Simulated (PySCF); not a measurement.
Gas-phase reaction: 2 SnHF₃ + 2 H = 2 SnH₂ + 3 F₂

Method: PySCF energies plus ideal-gas RRHO corrections (1 bar). † marks an energy on the PBE0/def2-TZVP geometry and frequencies. MP2 and CCSD(T) freeze the core. Open shells (unrestricted): H (multiplicity 2); the rest are closed-shell singlets. Sn: scalar-relativistic def2 core potential, no spin-orbit coupling. SnHF₃, SnH₂: computed as isolated molecules; such fragments, hydroxides, amides, oligomers or adducts are transient or little studied in the gas. MP2 isn't extrapolated to the basis-set limit; its ΔH°(298 K) is 1699.7 kJ in def2-SVP and 1726.0 kJ in def2-TZVPP. CCSD(T) isn't extrapolated to the basis-set limit; its ΔH°(298 K) is 1525.4 kJ in def2-SVP and 1593.4 kJ in def2-TZVPP. The harmonic model lacks anharmonicity and excited electronic states, which grow with temperature; levels with a mode under 35 cm⁻¹ are left out.

| level | ΔE electronic, kJ | ΔH°(298 K), kJ | ΔS°(298 K), J/K | ΔG°(2500 K), kJ |
|---|---|---|---|---|
| CCSD(T)/def2-TZVPP† | 1589 | 1593 | 211 | 1183 |
| MP2/def2-TZVPP† | 1722 | 1726 | 211 | 1316 |
| PBE/def2-TZVP† | 1517 | 1521 | 211 | 1111 |
| PBE0/def2-SVP† | 1488 | 1492 | 211 | 1082 |
| r2SCAN/def2-TZVP† | 1625 | 1629 | 211 | 1219 |
ΔH° is lowest at PBE0/def2-SVP† and highest at MP2/def2-TZVPP†. No reference value is set beside these.
